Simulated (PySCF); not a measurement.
Gas-phase reaction: TiCl4.NH3 = TiCl4 + H + NH2

Energies from PySCF, thermal terms from the rigid-rotor harmonic-oscillator model, ideal gas at 1 bar. † marks an energy on the PBE0/def2-TZVP geometry and frequencies; other levels use their own. CCSD(T) freezes the core. 6-31G* has spherical d functions here. Open shells (unrestricted): H (multiplicity 2), NH2 (multiplicity 2); the rest are closed-shell singlets. B3LYP is the form with VWN-RPA correlation. Adducts (TiCl4.NH3) have no counterpoise correction, and HF, PBE, BLYP, B3LYP and PBE0 lack dispersion. TiCl4.NH3: computed as isolated molecules; such fragments, hydroxides, amides, oligomers or adducts are transient or little studied in the gas. CCSD(T) isn't extrapolated to the basis-set limit. The harmonic model lacks anharmonicity and excited electronic states, which grow with temperature; levels with a mode under 35 cm⁻¹ are left out. Soft modes under 120 cm⁻¹ make the harmonic entropy rough for TiCl4.NH3, TiCl4. Warning, large T1 diagnostic: TiCl4, TiCl4.NH3 (CCSD(T)/def2-SVP†).

ΔH° and ΔS° at 298 K: B3LYP/6-31G* 505 kJ, 253 J/K; BLYP/def2-TZVP† 467 kJ, 251 J/K; CCSD(T)/def2-SVP† 504 kJ, 251 J/K.

With the heat capacities included, give log10 K (1 bar) at 500, 800, 1200, 1600, 2500 K from B3LYP/6-31G*, BLYP/def2-TZVP†, CCSD(T)/def2-SVP†.


| T (K) | B3LYP/6-31G* | BLYP/def2-TZVP† | CCSD(T)/def2-SVP† |
|---|---|---|---|
| 500 | -39.6 | -35.6 | -39.5 |
| 800 | -19.7 | -17.3 | -19.7 |
| 1200 | -8.6 | -7.1 | -8.7 |
| 1600 | -3.2 | -2.0 | -3.3 |
| 2500 | 2.6 | 3.3 | 2.5 |
